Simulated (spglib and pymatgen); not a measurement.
Film: Pt3Pb, Pm-3m (No. 221), a = b = c = 4.0997 Å, α = β = γ = 90.00°.

Substrate: Pt, Fm-3m (No. 225), a = b = c = 3.9432 Å, α = β = γ = 90.00°; face (110).

Question: Find a small coincidence cell for low-index faces of Pt3Pb on Pt (110), and its misfit.

Answer: This is not unique; one that fits is lattice matching after Zur and McGill, cells up to 250 Å², about 3 % in length and 1 % in angle, strain as put on the film; geometry alone, chemistry at the interface ignored.

```tsv
film face	film meshes	substrate meshes	area (Å²)	side 1 (Å)	side 2 (Å)	angle (°)	strain 1 (%)	strain 2 (%)
(001)	12	19	208.9	9.25	22.65	85.7	+0.9	+2.6
(110)	4	9	98.9	8.36	11.83	90.0	+2.0	+2.0
(111)	8	21	230.9	11.83	19.52	90.0	+2.0	-2.8
(211)	4	15	164.9	11.83	13.94	90.0	+2.0	-1.8
```

Pt: Structure: Materials Project mp-126, relaxed with DFT.

Structure: Materials Project mp-20828, relaxed with DFT. Analysis: spglib and pymatgen, 0.01 Å.
